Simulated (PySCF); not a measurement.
Gas-phase reaction: In(CH₃)₃ + 2 N₂ + 3 CH₄ → In(CH₃)₃.NH₃ + 3 CH₂NH

Energies from PySCF, thermal terms from the rigid-rotor harmonic-oscillator model, ideal gas at 1 bar. † marks an energy on the PBE0/def2-TZVP geometry and frequencies. MP2 and CCSD(T) freeze the core. All species are closed-shell singlets. In: scalar-relativistic def2 core potential, no spin-orbit coupling. Adducts (In(CH₃)₃.NH₃) have no counterpoise correction, and HF, PBE, BLYP, B3LYP and PBE0 lack dispersion. In(CH₃)₃.NH₃, CH₂NH: computed as isolated molecules; such fragments, hydroxides, amides, oligomers or adducts are transient or little studied in the gas. MP2 isn't extrapolated to the basis-set limit. CCSD(T) isn't extrapolated to the basis-set limit.

LDA/def2-TZVP† gives ΔH°(298 K) = 259 kJ.

Task: What do CCSD(T)/def2-SVP†, MP2/def2-TZVPP†, M06-2X/def2-TZVP† give?

Result: CCSD(T)/def2-SVP†: 421 kJ; MP2/def2-TZVPP†: 415 kJ; M06-2X/def2-TZVP†: 379 kJ. For scale, ΔH°(298 K) is 259 kJ at this level, 380 kJ at ωB97M-V/def2-TZVP†, and runs from 259 to 471 kJ over the 14 levels computed.
